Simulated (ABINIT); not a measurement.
Input and output of a self-consistent single point for SnO2 (Pnnm, 6 atoms in the cell) (ABINIT).

Level of theory: PBEsol, norm-conserving pseudopotentials (PseudoDojo nc-sr-04 PBEsol standard) (plane waves; ABINIT 10.0.3).

The change in words: lattice scaled by 0.98. Reference geometry:
```yaml
crystal:
  lattice:
    - [4.79135, 0.00000, 0.00000]
    - [0.00000, 4.86999, 0.00000]
    - [0.00000, 0.00000, 3.24317]
  atoms:
    - { symbol: Sn, position: [0.50000, 0.50000, 0.50000] }
    - { symbol: Sn, position: [0.00000, 0.00000, 0.00000] }
    - { symbol: O, position: [0.29185, 0.32104, 0.00000] }
    - { symbol: O, position: [0.70815, 0.67896, 0.00000] }
    - { symbol: O, position: [0.79185, 0.17896, 0.50000] }
    - { symbol: O, position: [0.20815, 0.82104, 0.50000] }
```

Reference input (self-consistent single point, DFT, PBEsol, plane waves, norm-conserving pseudopotentials (PseudoDojo nc-sr-04 PBEsol standard)): pseudos = [Sn.upf, O.upf]; ecut = 42 Ha; ixc = -116133; occopt = 1; ngkpt = 5 5 7; nshiftk = 1; shiftk = 0 0 0; potentials = PseudoDojo nc-sr-04 PBEsol standard; nband = 28; kptopt = 1; nstep = 100; tolvrs = 1e-11. This run's input differs from it in these lines:

```diff
@@ -5,5 +5,5 @@
 rprim
-         9.0543430467    0.0000000000    0.0000000000
-         0.0000000000    9.2029416605    0.0000000000
-         0.0000000000    0.0000000000    6.1287011859
+         8.8732562613    0.0000000000    0.0000000000
+         0.0000000000    9.0188823359    0.0000000000
+         0.0000000000    0.0000000000    6.0061278803
 natom 6
```

Log, with long lists cut:

```
--- !BeginCycle
solver: {iscf: 7, nstep: 100, nline: 4, wfoptalg: 0, }
tolerances: {tolvrs: 1.00E-11, }
...

     iter   Etot(hartree)      deltaE(h)  residm     vres2
 ETOT  1  -221.85215478528    -2.219E+02 4.014E-01 6.854E+02
 ETOT  2  -223.16642993420    -1.314E+00 5.354E-02 3.961E+02
 ETOT  3  -223.29993734178    -1.335E-01 1.932E-02 3.377E+01
 ETOT  4  -223.31046714490    -1.053E-02 5.352E-03 1.524E-01
 ETOT  5  -223.31050300054    -3.586E-05 7.027E-03 2.677E-02
   [... 2 lines left out ...]
 ETOT  8  -223.31050747406    -6.446E-09 6.382E-04 2.661E-06
 ETOT  9  -223.31050747479    -7.271E-10 3.912E-04 1.433E-08
 ETOT 10  -223.31050747479    -4.633E-12 2.946E-04 3.420E-10
 ETOT 11  -223.31050747480    -6.310E-12 1.605E-04 8.085E-12
 At SCF step   11       vres2   =  8.09E-12 < tolvrs=  1.00E-11 =>converged.

 Cartesian components of stress tensor (hartree/bohr^3)
  sigma(1 1)= -1.43717920E-04  sigma(3 2)=  0.00000000E+00
  sigma(2 2)= -1.32651048E-04  sigma(3 1)=  0.00000000E+00
  sigma(3 3)= -2.17919517E-04  sigma(2 1)=  0.00000000E+00

 ----iterations are completed or convergence reached----

 reduced coordinates (array xred) for    6 atoms
       0.500000000000      0.500000000000      0.500000000000
       0.000000000000      0.000000000000      0.000000000000
       0.291850000000      0.321040000000      0.000000000000
       0.708150000000      0.678960000000      0.000000000000
       0.791850000000      0.178960000000      0.500000000000
       0.208150000000      0.821040000000      0.500000000000
 cartesian forces (eV/Angstrom) at end:
   [... lines left out ...]
 Fermi (or HOMO) energy (hartree) =   0.07392   Average Vxc (hartree)=  -0.43277
 Fermi (or HOMO) energy (eV) =   2.01153   Average Vxc (eV)= -11.77622
   [... lines left out ...]
total_energy        : -2.23310507474799E+02
total_energy_eV     : -6.07658793886817E+03
band_energy         : -1.84224363473444E+01
...

-Cartesian components of stress tensor (GPa)         [Pressure=  4.8475E+00 GPa]
- sigma(1 1)= -4.22832646E+00  sigma(3 2)=  0.00000000E+00
- sigma(2 2)= -3.90272792E+00  sigma(3 1)=  0.00000000E+00
- sigma(3 3)= -6.41141246E+00  sigma(2 1)=  0.00000000E+00

 Calculation completed.
```

The run converged in 11 iterations. Against the reference run the free energy falls by 6.0 meV/atom, the pressure goes from -6.85 to 4.85 GPa, the largest force goes from 0.129 to 0.136 eV/Å and the gap on the mesh goes from 0.701 to 1.304 eV.

The starting cell comes from a database of computed structures (which also holds hypothetical and non-ambient phases and stackings), without a prior relaxation at this level. Its lattice was rescaled by a random factor within 2.5 % of one. For this run, on top of that: lattice scaled by 0.98. With a pressure of about 5 GPa the cell is away from its equilibrium volume at this level.

Cost on one core of a shared machine: roughly 4 min.
